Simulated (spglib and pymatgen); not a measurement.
**BaAu₂ in P6/mmm**

Space group P6/mmm (No. 191); a = 4.860 Å, b = 4.860 Å, c = 4.214 Å, α = 90.00°, β = 90.00°, γ = 120.00°

| atom | site | symmetry | x | y | z |
|---|---|---|---|---|---|
| Ba | 1a | 6/mmm | 0.0000 | 0.0000 | 0.0000 |
| Au | 2d | -6m2 | 0.3333 | 0.6667 | 0.5000 |

Generate every atomic position in the conventional cell.

3 atoms, in fractional coordinates:

| atom | x | y | z |
|---|---|---|---|
| Ba | 0.0000 | 0.0000 | 0.0000 |
| Au | 0.3333 | 0.6667 | 0.5000 |
| Au | 0.6667 | 0.3333 | 0.5000 |

Structure: Materials Project mp-30363, relaxed with DFT. (spglib and pymatgen; tolerance 0.01 Å.)
